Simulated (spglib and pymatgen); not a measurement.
Space group Pnma (No. 62); a = 5.3886 Å, b = 7.3916 Å, c = 5.1859 Å, α = β = γ = 90.00°

| atom | site | symmetry | x | y | z |
|---|---|---|---|---|---|
| Yb | 4c | .m. | 0.0611 | 0.2500 | 0.9837 |
| Co | 4b | -1 | 0.0000 | 0.0000 | 0.5000 |
| O | 8d | 1 | 0.2033 | 0.5398 | 0.2002 |
| O | 4c | .m. | 0.4874 | 0.2500 | 0.0787 |

Problem. Decompose the zone-centre vibrations into irreducible representations and say which are IR or Raman active.

Solution. Point group mmm, 20 atoms in the primitive cell, 60 modes. Γ = 7Ag + 5B1g + 7B2g + 5B3g + 8Au + 10B1u + 8B2u + 10B3u. Acoustic: B1u + B2u + B3u. IR active: 9B1u + 7B2u + 9B3u. Raman active: 7Ag + 5B1g + 7B2g + 5B3g. Silent: 8Au. (Labels as in phonopy's character tables, standard setting.)

Problem. Which tensor components does the point group allow?

Solution. 
```
Item                                                                                   Result
------------------------  -------------------------------------------------------------------
Point group                                                                               mmm
Centre of inversion                                                                       yes
Chiral (Sohncke) group                                                                     no
Spontaneous polarisation                                                            forbidden
Dielectric tensor                                       3 independent; non-zero ε11, ε22, ε33
Piezoelectric tensor                                                                 all zero
Elastic tensor            9 independent; non-zero C11, C12, C13, C22, C23, C33, C44, C55, C66
```

(Cartesian frame: a along x, b in the xy plane; Voigt indices.)

The structure is the DFT-relaxed one (GGA, GGA+U or r2SCAN) of Materials Project entry mp-687081. By spglib and pymatgen, symprec 0.01 Å.
